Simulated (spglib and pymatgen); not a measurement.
YSc(BO$_{3}$)$_{2}$: a form to analyse

A powder of YSc(BO$_{3}$)$_{2}$ is trigonal.

Simulated powder pattern, Ag Kα, λ = 0.560885 Å (kinematic, ideal powder, no thermal factors, no anomalous dispersion; the 18 strongest lines at most, above 1 %, up to 2θ = 30°):

```tsv
2θ (°)	I/Imax (%)
7.82	12
8.55	57
11.00	100
12.53	7.3
13.12	24
14.43	25
15.68	28
17.15	15
17.72	25
17.80	46
20.50	22
21.65	18
22.11	7.6
22.82	17
25.79	10
28.53	7.1
28.69	12
29.09	7.9
```

Problem. Index the lines and give the lattice centring and cell parameters.

Solution. Centring R, a = b = 4.911 Å, c = 16.119 Å, α = β = 90.00°, γ = 120.00°. Lines: 7.82° (1 0 -1 1), 8.55° (0 1 -1 2), 11.00° (1 0 -1 4), 12.53° (0 1 -1 5), 13.12° (1 1 -2 0), 14.43° (1 1 -2 3)+(2 -1 -1 3), 15.68° (2 0 -2 2), 17.15° (0 2 -2 4), 17.72° (0 1 -1 8), 17.80° (2 -1 -1 6)+(1 1 -2 6), 20.50° (3 -2 -1 2)+(1 2 -3 2), 21.65° (3 -1 -2 4)+(2 1 -3 4), 22.11° (2 0 -2 8), 22.82° (3 0 -3 0), 25.79° (1 2 -3 8)+(3 -2 -1 8), 28.53° (2 1 -3 10)+(3 -1 -2 10), 28.69° (1 3 -4 4)+(4 -3 -1 4), 29.09° (2 2 -4 6)+(4 -2 -2 6). The structure behind the pattern has space group R-3, hexagonal axes (No. 148); the lines alone need not fix it.

Structure: Materials Project mp-1215941, relaxed with DFT. (spglib and pymatgen; tolerance 0.01 Å.)
